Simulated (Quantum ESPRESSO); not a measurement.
## K3AsF6: field gradients at the nuclei

```
CELL_PARAMETERS angstrom
      0.00000     4.58386     4.58386
      4.58386     0.00000     4.58386
      4.58386     4.58386     0.00000
ATOMIC_POSITIONS crystal
  K  0.25000 0.25000 0.25000
  K  0.75000 0.75000 0.75000
  K  0.50000 0.50000 0.50000
  As 0.00000 0.00000 0.00000
  F  0.22533 0.22533 0.77467
  F  0.77467 0.77467 0.22533
  F  0.77467 0.22533 0.22533
  F  0.22533 0.77467 0.77467
  F  0.22533 0.77467 0.22533
  F  0.77467 0.22533 0.77467
```
The cell comes from the Materials Project (a computed structure). It is K3AsF6 in Fm-3m; whether this form has been observed was not checked. Stability against distortions was not tested.

Convention: |Vzz| is the largest principal value, η_Q = (Vxx − Vyy)/Vzz, |C_Q| = |eQVzz/h|. Cores are frozen. Against all-electron runs on small test molecules, this scheme's |Vzz| missed by −6 to +4 % (−29 % in KF) on F.

Quadrupole moments taken as inputs (sizes, barn, from the tables of PySCF and pymatgen): ³⁹K 0.0585, ⁷⁵As 0.314.

**Question.** What do the calculations give at each independent site (field gradients by a PBE PAW density (pw.x of a modified build of Quantum ESPRESSO, JTH datasets) with the all-electron reconstruction of Petrilli and co-workers, 22.5 Ha, k-mesh 4×4×4 through Γ)?

**Answer.** 
```
site                         site symmetry  Vzz (10²¹ V/m²)   η_Q  ∣C_Q∣ (MHz)
---------------------------  -------------  ---------------  ----  -----------
K1 (atoms 1, 2)                       -43m                0     –      0 (³⁹K)
K2 (atom 3)                           m-3m                0     –      0 (³⁹K)
As (atom 4)                           m-3m                0     –     0 (⁷⁵As)
F (atoms 5, 6, 7, 8, 9, 10)            4mm             6.48  0.00            –
```
